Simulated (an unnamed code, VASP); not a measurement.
# SnTe2: VASP beside the unnamed code, part 2 of 2

Aim: how closely do two programs agree when they are given the same cell, functional and k mesh? The cell is taken from a series of runs on this material, whose earlier steps may have relaxed, scaled, displaced or heated it; both programs get it as it stands.

VASP 6.6.1 and the unnamed code.

So far: Starting point; the unnamed code: zone-centre phonons, PBE.

**3. VASP: zone-centre phonons, PBE**

Level of this step: PBE; plane waves and PAW (Sn_d, Te) (VASP).

The same cell, functional, mesh and smearing now go to VASP, with its own data sets.

Lines of VASP's logs that name or quote its potential files are left out.

Input file INCAR:

```
SYSTEM = SnTe2
PREC = Accurate
ENCUT = 500
EDIFF = 1E-08
NELM = 120
ISMEAR = 1
SIGMA = 0.2
LREAL = .FALSE.
ALGO = Normal
GGA = PE
NBANDS = 19
LORBIT = 11
LWAVE = .FALSE.
LCHARG = .FALSE.
ISIF = 2
IBRION = 8
LASPH = .TRUE.
GGA_COMPAT = .FALSE.
NELMDL = -8
KPAR = 2
```

Input file POSCAR:

```
SnTe2
1.0
    3.9162479202      0.0000000000      0.0000000000
   -1.9581239601      3.2927865887      0.0000000000
    0.0000000000      0.0000000000     32.4109654800
Sn Te
1 2
Direct
    0.3299053931      0.6598107861      0.3085375537
    0.6683806368      0.3367612736      0.3739428566
    0.6683806368      0.3367612736      0.2431322508
```

Input file KPOINTS:

```
Automatic mesh
0
Gamma
12 12 1
0 0 0
```

PAW data sets: Sn_d and Te (PBE family, release 64).

The run is started by

```console
> mpirun -np 2 vasp_std
```

Numbers of over 12 decimals in the logs are rounded to 6 here.

Output:

```text
[banner, memory and clock lines left out]
running    2 mpi-ranks, on    1 nodes
 distrk:  each k-point on    1 cores,    2 groups
 distr:  one band on    1 cores,    1 groups

 POSCAR found type information on POSCAR SnTe
 POSCAR found :  2 types and       3 ions
 LDA part: xc-table for (Slater+PW92), standard interpolation
 POSCAR, INCAR and KPOINTS ok, starting setup
 FFT: planning ... GRIDC
 FFT: planning ... GRID_SOFT
 FFT: planning ... GRID
 WAVECAR not read
 entering main loop
       N       E                     dE             d eps       ncg     rms          rms(c)
DAV:   1     0.156306458299E+03    0.15631E+03   -0.99346E+03  1970   0.969E+02
DAV:   2     0.515186311993E+01   -0.15115E+03   -0.14766E+03  2201   0.204E+02
DAV:   3    -0.932971308961E+01   -0.14482E+02   -0.14408E+02  2064   0.754E+01
DAV:   4    -0.983466703018E+01   -0.50495E+00   -0.50372E+00  2430   0.159E+01
DAV:   5    -0.984412805169E+01   -0.94610E-02   -0.94606E-02  2408   0.214E+00
DAV:   6    -0.984438740190E+01   -0.25935E-03   -0.25935E-03  2442   0.255E-01
DAV:   7    -0.984439738208E+01   -0.99802E-05   -0.99798E-05  2454   0.481E-02
DAV:   8    -0.984439779317E+01   -0.41109E-06   -0.41104E-06  2475   0.753E-03    0.609E+00
DAV:   9    -0.980468820911E+01    0.39710E-01   -0.64551E-02  2092   0.250E+00    0.367E+00
DAV:  10    -0.979390581878E+01    0.10782E-01   -0.57135E-02  2017   0.176E+00    0.280E-01
DAV:  11    -0.979359769818E+01    0.30812E-03   -0.64307E-03  1820   0.677E-01    0.222E-01
DAV:  12    -0.979351367472E+01    0.84023E-04   -0.33926E-04  2381   0.140E-01    0.103E-01
DAV:  13    -0.979342411926E+01    0.89555E-04   -0.12602E-04  1952   0.893E-02    0.523E-02
DAV:  14    -0.979341008420E+01    0.14035E-04   -0.74093E-05  2001   0.434E-02    0.107E-02
[...]
DAV:  22    -0.979366061601E+01   -0.19647E-05   -0.21535E-08  1702   0.516E-04    0.469E-04
DAV:  23    -0.979366159487E+01   -0.97886E-06   -0.13983E-08  1616   0.328E-04    0.363E-04
DAV:  24    -0.979366221397E+01   -0.61911E-06   -0.48886E-09  1534   0.230E-04    0.145E-04
DAV:  25    -0.979366257984E+01   -0.36587E-06   -0.18281E-09  1506   0.156E-04    0.188E-04
DAV:  26    -0.979366271923E+01   -0.13939E-06    0.93480E-10  1601   0.932E-05    0.742E-05
DAV:  27    -0.979366277230E+01   -0.53068E-07    0.13131E-09  1454   0.562E-05    0.226E-05
DAV:  28    -0.979366278676E+01   -0.14459E-07    0.14918E-09  1360   0.288E-05    0.944E-06
DAV:  29    -0.979366279655E+01   -0.97853E-08    0.14874E-09  1265   0.246E-05
   1 F= -.97936628E+01 E0= -.97938481E+01  d E =0.555795E-03
 Linear response reoptimize wavefunctions to high precision
DAV:   1    -0.979366279926E+01   -0.27194E-08    0.15148E-09  1442   0.153E-05
DAV:   2    -0.979366279924E+01    0.23647E-10    0.15158E-09  1094   0.731E-06
DAV:   3    -0.979366279926E+01   -0.23647E-10    0.15180E-09  1012   0.443E-06
 Linear response DOF=           6
 Linear response progress:
  Degree of freedom:   1/  6
       N       E                     dE             d eps       ncg     rms          rms(c)
RMM:   1    -0.209902681108E+00   -0.20990E+00    0.48158E-01  3305   0.116E+01
RMM:   2    -0.214828132855E+00   -0.49255E-02   -0.12964E-02  5006   0.846E-01    0.565E-02
RMM:   3    -0.214812605766E+00    0.15527E-04   -0.11800E-03  5375   0.232E-01    0.271E-02
RMM:   4    -0.214660811348E+00    0.15179E-03   -0.98724E-05  5669   0.700E-02    0.145E-02
RMM:   5    -0.214565907490E+00    0.94904E-04   -0.13288E-05  5438   0.265E-02    0.319E-03
RMM:   6    -0.214556251631E+00    0.96559E-05   -0.16195E-06  6012   0.994E-03    0.153E-03
RMM:   7    -0.214560763704E+00   -0.45121E-05    0.22743E-07  5957   0.390E-03    0.240E-04
RMM:   8    -0.214559975719E+00    0.78798E-06    0.19825E-07  6088   0.165E-03    0.107E-04
RMM:   9    -0.214560059200E+00   -0.83481E-07    0.21294E-07  6035   0.750E-04    0.337E-05
RMM:  10    -0.214560028852E+00    0.30348E-07    0.10571E-07  6257   0.344E-04    0.104E-05
RMM:  11    -0.214560056160E+00   -0.27308E-07    0.10459E-07  6287   0.170E-04    0.718E-06
RMM:  12    -0.214560052257E+00    0.39032E-08    0.52610E-08  6146   0.887E-05    0.214E-06
 first order change of Fermi-energy  -0.22175E-03
 force on displaced ion       1 direction 1 :  -2.002  -0.018   0.000
 Linear response progress:
  Degree of freedom:   2/  6
       N       E                     dE             d eps       ncg     rms          rms(c)
RMM:   1    -0.209458001973E+00   -0.20946E+00    0.49935E-01  1922   0.117E+01
RMM:   2    -0.214309280026E+00   -0.48513E-02   -0.13074E-02  2891   0.849E-01    0.541E-02
RMM:   3    -0.214293094955E+00    0.16185E-04   -0.12005E-03  3116   0.229E-01    0.254E-02
RMM:   4    -0.214141182977E+00    0.15191E-03   -0.96866E-05  3280   0.691E-02    0.141E-02
RMM:   5    -0.214041379099E+00    0.99804E-04   -0.13109E-05  3220   0.259E-02    0.294E-03
RMM:   6    -0.214031349099E+00    0.10030E-04   -0.15795E-06  3562   0.949E-03    0.149E-03
RMM:   7    -0.214035810549E+00   -0.44614E-05   -0.23638E-07  3405   0.363E-03    0.194E-04
RMM:   8    -0.214035043503E+00    0.76705E-06   -0.34770E-08  3493   0.153E-03    0.923E-05
RMM:   9    -0.214035151591E+00   -0.10809E-06   -0.12056E-08  3427   0.686E-04    0.412E-05
RMM:  10    -0.214035031797E+00    0.11979E-06    0.90840E-09  3580   0.314E-04    0.157E-05
[...]
RMM:  13    -0.214035098920E+00    0.63331E-08    0.37589E-09  3478   0.447E-05    0.190E-06
 first order change of Fermi-energy  -0.45504E-01
 force on displaced ion       1 direction 2 :  -0.000  -2.126   0.000
 Linear response progress:
  Degree of freedom:   3/  6
       N       E                     dE             d eps       ncg     rms          rms(c)
RMM:   1    -0.239518520995E+00   -0.23952E+00    0.32937E-01  1945   0.103E+01
RMM:   2    -0.244285035973E+00   -0.47665E-02   -0.14323E-02  2919   0.847E-01    0.122E-01
RMM:   3    -0.244210550956E+00    0.74485E-04   -0.13156E-03  3142   0.243E-01    0.637E-02
RMM:   4    -0.244128837092E+00    0.81714E-04   -0.16943E-04  3274   0.835E-02    0.499E-02
RMM:   5    -0.243941693276E+00    0.18714E-03   -0.62812E-05  3032   0.404E-02    0.124E-02
RMM:   6    -0.243924160287E+00    0.17533E-04   -0.53399E-06  3243   0.146E-02    0.556E-03
RMM:   7    -0.243944854153E+00   -0.20694E-04   -0.29540E-07  3171   0.681E-03    0.124E-03
RMM:   8    -0.243938396119E+00    0.64580E-05   -0.86185E-07  3401   0.273E-03    0.742E-04
RMM:   9    -0.243937346035E+00    0.10501E-05   -0.38505E-08  3168   0.130E-03    0.226E-04
RMM:  10    -0.243937366498E+00   -0.20462E-07   -0.17798E-07  3349   0.644E-04    0.211E-04
RMM:  11    -0.243938125396E+00   -0.75890E-06   -0.65563E-08  3110   0.579E-04    0.844E-05
RMM:  12    -0.243937251195E+00    0.87420E-06   -0.20456E-07  3339   0.290E-04    0.573E-05
RMM:  13    -0.243937093457E+00    0.15774E-06    0.14579E-08  3367   0.197E-04    0.322E-05
RMM:  14    -0.243937240213E+00   -0.14676E-06    0.79761E-08  3282   0.129E-04    0.266E-05
RMM:  15    -0.243937234115E+00    0.60983E-08   -0.13178E-07  3396   0.130E-04    0.841E-06
RMM:  16    -0.243937207470E+00    0.26644E-07    0.31513E-08  3402   0.496E-05    0.594E-06
RMM:  17    -0.243937212890E+00   -0.54193E-08   -0.55360E-09  3204   0.414E-05    0.435E-06
 first order change of Fermi-energy  -0.42755E-03
 force on displaced ion       1 direction 3 :   0.000  -0.011  -2.789
 Linear response progress:
  Degree of freedom:   4/  6
       N       E                     dE             d eps       ncg     rms          rms(c)
RMM:   1    -0.413208542160E-01   -0.41321E-01    0.38222E-02  6335   0.841E-01
RMM:   2    -0.410791041009E-01    0.24175E-03   -0.20509E-03  4988   0.234E-01    0.368E-02
RMM:   3    -0.411067211839E-01   -0.27617E-04   -0.15794E-04  5731   0.675E-02    0.254E-02
RMM:   4    -0.411116676564E-01   -0.49465E-05   -0.10881E-05  5562   0.183E-02    0.122E-02
RMM:   5    -0.411167503566E-01   -0.50827E-05   -0.21590E-06  5543   0.102E-02    0.159E-03
RMM:   6    -0.411139267322E-01    0.28236E-05   -0.48623E-07  5948   0.270E-03    0.104E-03
RMM:   7    -0.411129344668E-01    0.99227E-06   -0.51921E-07  5615   0.912E-04    0.339E-04
RMM:   8    -0.411122254703E-01    0.70900E-06   -0.79093E-08  5727   0.358E-04    0.874E-05
RMM:   9    -0.411123714963E-01   -0.14603E-06   -0.13780E-07  6107   0.121E-04    0.361E-05
RMM:  10    -0.411124491723E-01   -0.77676E-07    0.42030E-08  6027   0.459E-05    0.632E-06
RMM:  11    -0.411124333415E-01    0.15831E-07    0.26242E-08  6137   0.160E-05    0.239E-06
RMM:  12    -0.411124295832E-01    0.37584E-08   -0.63051E-09  6182   0.622E-06    0.700E-07
 first order change of Fermi-energy  -0.20306E-04
 force on displaced ion       2 direction 1 :  -1.145  -0.009   0.002
 Linear response progress:
  Degree of freedom:   5/  6
       N       E                     dE             d eps       ncg     rms          rms(c)
RMM:   1    -0.406377943255E-01   -0.40638E-01    0.35440E-02  3664   0.826E-01
RMM:   2    -0.403163936349E-01    0.32140E-03   -0.20678E-03  2923   0.233E-01    0.348E-02
RMM:   3    -0.403396394623E-01   -0.23246E-04   -0.14111E-04  3335   0.642E-02    0.235E-02
RMM:   4    -0.403378564868E-01    0.17830E-05   -0.11118E-05  3242   0.184E-02    0.104E-02
RMM:   5    -0.403346855111E-01    0.31710E-05   -0.22462E-06  3244   0.948E-03    0.386E-03
RMM:   6    -0.403322578968E-01    0.24276E-05   -0.34886E-07  3315   0.331E-03    0.142E-03
RMM:   7    -0.403271467008E-01    0.51112E-05   -0.16010E-08  3222   0.150E-03    0.349E-04
RMM:   8    -0.403256753633E-01    0.14713E-05    0.37414E-08  3419   0.455E-04    0.883E-05
RMM:   9    -0.403259092219E-01   -0.23386E-06    0.39217E-08  3214   0.159E-04    0.348E-05
RMM:  10    -0.403259648058E-01   -0.55584E-07    0.16773E-07  3650   0.603E-05    0.150E-05
RMM:  11    -0.403259424625E-01    0.22343E-07    0.54195E-08  3363   0.226E-05    0.304E-06
RMM:  12    -0.403259367906E-01    0.56719E-08   -0.11851E-08  3629   0.975E-06    0.227E-06
 first order change of Fermi-energy   0.22851E-01
 force on displaced ion       2 direction 2 :  -0.000  -1.107   0.044
 Linear response progress:
  Degree of freedom:   6/  6
       N       E                     dE             d eps       ncg     rms          rms(c)
RMM:   1    -0.775887711679E-01   -0.77589E-01    0.61845E-02  3581   0.980E-01
RMM:   2    -0.772863210106E-01    0.30245E-03   -0.30473E-03  3113   0.254E-01    0.822E-02
RMM:   3    -0.773138885536E-01   -0.27568E-04   -0.18387E-04  3237   0.740E-02    0.469E-02
RMM:   4    -0.773429912040E-01   -0.29103E-04   -0.34001E-05  3031   0.331E-02    0.161E-02
RMM:   5    -0.773449588386E-01   -0.19676E-05   -0.62344E-06  3275   0.128E-02    0.124E-02
RMM:   6    -0.773395354171E-01    0.54234E-05   -0.25433E-06  3069   0.705E-03    0.557E-03
RMM:   7    -0.773360007243E-01    0.35347E-05   -0.17719E-07  3161   0.309E-03    0.524E-04
RMM:   8    -0.773368132989E-01   -0.81257E-06   -0.22406E-08  3151   0.962E-04    0.376E-04
RMM:   9    -0.773373388096E-01   -0.52551E-06    0.22667E-08  3151   0.490E-04    0.161E-04
RMM:  10    -0.773375647228E-01   -0.22591E-06   -0.58699E-09  3365   0.209E-04    0.794E-05
RMM:  11    -0.773377066352E-01   -0.14191E-06   -0.16272E-08  2938   0.263E-04    0.625E-05
RMM:  12    -0.773378162832E-01   -0.10965E-06    0.19560E-08  3373   0.111E-04    0.351E-05
RMM:  13    -0.773379973034E-01   -0.18102E-06    0.38734E-08  3141   0.115E-04    0.159E-05
RMM:  14    -0.773380438743E-01   -0.46571E-07   -0.16948E-08  3367   0.579E-05    0.880E-06
RMM:  15    -0.773380754059E-01   -0.31532E-07    0.12931E-08  3318   0.547E-05    0.840E-06
RMM:  16    -0.773380817907E-01   -0.63848E-08   -0.82238E-09  3346   0.222E-05    0.342E-06
 first order change of Fermi-energy   0.15807E+00
 force on displaced ion       2 direction 3 :   0.000   0.056  -2.473
 Linear response finished
```

From OUTCAR (step 3):

```text
ion  position               nearest neighbor table
   1  0.330  0.660  0.309-   3 3.08   2 3.08   3 3.08   2 3.08   3 3.08   2 3.08
   2  0.668  0.337  0.374-   1 3.08   1 3.08   1 3.08
   3  0.668  0.337  0.243-   1 3.08   1 3.08   1 3.08

  LATTYP: Found a base centered orthorhombic cell.
 ALAT       =     3.9162479202
 B/A-ratio  =     1.6816027258
 C/A-ratio  =     8.2760249454

 Subroutine GETGRP returns: Found  4 space group operations
 (whereof  2 operations were pure point group operations)

The static configuration has the point symmetry C_1h.
 The point group associated with its full space group is C_2v.

 Found     43 irreducible k-points:

   k-points           NKPTS =     43   k-points in BZ     NKDIM =     43   number of bands    NBANDS=     19

   dimension x,y,z NGX =    30 NGY =   28 NGZ =  240
   dimension x,y,z NGXF=    60 NGYF=   56 NGZF=  480

   ENCUT  =  500.0 eV  36.75 Ry    6.06 a.u.   7.14  6.98 59.09*2*pi/ulx,y,z

   NELECT =      26.0000    total number of electrons

 k-points in reciprocal lattice and weights: Automatic mesh
   0.00000000  0.00000000  0.00000000       0.007
   0.08333333  0.00000000  0.00000000       0.028
   0.16666667 -0.00000000  0.00000000       0.028
   0.25000000 -0.00000000  0.00000000       0.028
   0.33333333  0.00000000  0.00000000       0.028
   0.41666667 -0.00000000  0.00000000       0.028
   0.50000000 -0.00000000  0.00000000       0.014
   0.00000000  0.08333333  0.00000000       0.014
   0.08333333  0.08333333  0.00000000       0.028
[...]
0.16666667  0.41666667  0.00000000       0.014
   0.00000000  0.50000000  0.00000000       0.007

 average (electrostatic) potential at core
       1-109.4833       2 -96.7983       3 -96.7983

  Total       -0.3797859     -0.5631537      0.0029804      0.0000000      0.0000000      0.0000000
  in kB       -1.4558737     -2.1587971      0.0114252      0.0000000      0.0000000      0.0000000
  external PRESSURE =      -1.2010819 kB  Pullay stress =       0.0000000 kB

  energy-cutoff  :      500.00
  volume of cell :      417.95
      direct lattice vectors                 reciprocal lattice vectors
     3.916247920  0.000000000  0.000000000     0.255346449  0.151847071  0.000000000
    -1.958123960  3.292786589  0.000000000     0.000000000  0.303694143  0.000000000
     0.000000000  0.000000000 32.410965480     0.000000000  0.000000000  0.030853755

 POSITION                                       TOTAL-FORCE (eV/Angst)
 -----------------------------------------------------------------------------------
      0.00000      2.17262     10.00000         0.000000      0.000477      0.000000
      1.95812      1.10888     12.11985        -0.000000     -0.000239      0.003723
      1.95812      1.10888      7.88015        -0.000000     -0.000239     -0.003723
 -----------------------------------------------------------------------------------
    total drift:                                0.000029      0.000808      0.000050

 Eigenvectors and eigenvalues of the dynamical matrix
 ----------------------------------------------------

   1 f  =    2.894197 THz    18.184778 2PiTHz   96.540029 cm-1    11.969433 meV
             X         Y         Z           dx          dy          dz
      0.000000  2.172616 10.000000     0.000000   -0.000000   -0.827986
      1.958124  1.108883 12.119849    -0.000000   -0.002200    0.396503
      1.958124  1.108883  7.880151    -0.000000    0.002200    0.396503

   2 f  =    2.647060 THz    16.631966 2PiTHz   88.296403 cm-1    10.947354 meV
             X         Y         Z           dx          dy          dz
      0.000000  2.172616 10.000000     0.000000    0.387669   -0.000000
      1.958124  1.108883 12.119849    -0.000000   -0.187303    0.624319
      1.958124  1.108883  7.880151    -0.000000   -0.187303   -0.624319

   3 f  =    2.498287 THz    15.697199 2PiTHz   83.333879 cm-1    10.332080 meV
             X         Y         Z           dx          dy          dz
      0.000000  2.172616 10.000000     0.000000    0.729686    0.000000
      1.958124  1.108883 12.119849    -0.000000   -0.351501   -0.332003
      1.958124  1.108883  7.880151    -0.000000   -0.351501    0.332003

   4 f  =    2.460503 THz    15.459795 2PiTHz   82.073538 cm-1    10.175817 meV
             X         Y         Z           dx          dy          dz
      0.000000  2.172616 10.000000    -0.825167    0.000000   -0.000000
      1.958124  1.108883 12.119849     0.399437   -0.000000    0.000000
      1.958124  1.108883  7.880151     0.399437   -0.000000   -0.000000

   5 f  =    1.566286 THz     9.841262 2PiTHz   52.245662 cm-1     6.477634 meV
             X         Y         Z           dx          dy          dz
      0.000000  2.172616 10.000000    -0.000000    0.000000   -0.000000
      1.958124  1.108883 12.119849    -0.707107   -0.000000    0.000000
      1.958124  1.108883  7.880151     0.707107    0.000000   -0.000000

   6 f  =    1.485452 THz     9.333367 2PiTHz   49.549331 cm-1     6.143331 meV
             X         Y         Z           dx          dy          dz
      0.000000  2.172616 10.000000    -0.000000   -0.000000   -0.002269
      1.958124  1.108883 12.119849    -0.000000    0.707103    0.001555
      1.958124  1.108883  7.880151     0.000000   -0.707103    0.001555

   7 f/i=    0.001585 THz     0.009958 2PiTHz    0.052864 cm-1     0.006554 meV
             X         Y         Z           dx          dy          dz
      0.000000  2.172616 10.000000     0.000000   -0.563268    0.000000
      1.958124  1.108883 12.119849     0.000000   -0.584264   -0.000407
      1.958124  1.108883  7.880151     0.000000   -0.584264    0.000407

   8 f/i=    0.004270 THz     0.026830 2PiTHz    0.142436 cm-1     0.017660 meV
             X         Y         Z           dx          dy          dz
      0.000000  2.172616 10.000000     0.564889    0.000000   -0.000000
      1.958124  1.108883 12.119849     0.583481    0.000000   -0.000000
      1.958124  1.108883  7.880151     0.583481    0.000000   -0.000000

   9 f/i=    0.009527 THz     0.059862 2PiTHz    0.317799 cm-1     0.039402 meV
             X         Y         Z           dx          dy          dz
      0.000000  2.172616 10.000000     0.000000    0.000000    0.560744
      1.958124  1.108883 12.119849     0.000000   -0.000388    0.585476
      1.958124  1.108883  7.880151     0.000000    0.000388    0.585476

 ELASTIC MODULI CONTR FROM IONIC RELAXATION (kBar)
 Direction    XX          YY          ZZ          XY          YZ          ZX
 --------------------------------------------------------------------------------
 XX         -41.3445    -44.2199    -69.3330     -0.0000     -0.0000     -0.0000
 YY         -44.2199    -73.4581    -87.7745      0.0000      0.0000      0.0000
 ZZ         -69.3330    -87.7745   -123.3584     -0.0000     -0.0000      0.0000
 XY          -0.0000      0.0000     -0.0000    -19.5120     -0.0000      0.0000
 YZ          -0.0000      0.0000     -0.0000     -0.0000     -2.1093      0.0000
 ZX          -0.0000      0.0000      0.0000      0.0000      0.0000    -72.6498
 --------------------------------------------------------------------------------
```

**4. Side by side**

Known differences besides the potentials themselves: the unnamed code cuts the interaction across the vacuum, VASP repeats the sheet without a dipole correction; the data sets hold 46 valence electrons in the unnamed code (on its PAW soft_1 files) and 26 in VASP; the cutoff is 420 eV in the unnamed code and 500 eV in VASP. Total energies have different zeros and are not compared.

Compared:

```tsv
quantity	unnamed code	VASP	difference
optical mode 1 (cm⁻¹)	49.4	49.5	-0.1
optical mode 2 (cm⁻¹)	51.4	52.2	-1.56 %
optical mode 3 (cm⁻¹)	82.1	82.1	+0.01 %
optical mode 4 (cm⁻¹)	83.3	83.3	-0.04 %
optical mode 5 (cm⁻¹)	88.3	88.3	+0.02 %
optical mode 6 (cm⁻¹)	95.4	96.5	-1.14 %
```

Modes are paired by rising frequency, not by their patterns, so a pair may set unlike modes beside each other; they are those without the splitting of longitudinal modes. Where the cell holds vacuum, a pressure given here is an average over it and none of the material.

**5. Results**

| Quantity | Value |
| --- | --- |
| r.m.s. difference of the optical zone-centre modes, each program's sorted by frequency (zone-centre phonons, PBE) | 0.56 cm⁻¹ |
| difference in optical mode 2 (zone-centre phonons, PBE) | -1.6 % |

The r.m.s. difference of the optical zone-centre modes, each program's sorted by frequency is 0.56 cm⁻¹ (zone-centre phonons, PBE). The data sets hold unlike numbers of valence electrons (46 in the unnamed code and 26 in VASP), so part of the differences may come from the potentials. Among the rows given in per cent, the largest difference of the zone-centre phonons, PBE pair is in optical mode 2, -1.6 %. Such differences can come from data sets, numerical settings and the points named under the comparisons, not from the functional's error against experiment.

[Lines on the potential files, build, host, timing and source positions are cut from VASP's logs without a mark.]

[Logs are printed without paths, hosts, clocks, repeated set-up lines and the standing remarks that a program may print on its own settings, such as how far it seeks lower states.]

[Hosts, paths, dates, database ids (printed as entryN), source tags and the programs' standing remarks are cut or masked in the printed files.]

[VASP runs that did not converge can be left out without a line of their own.]
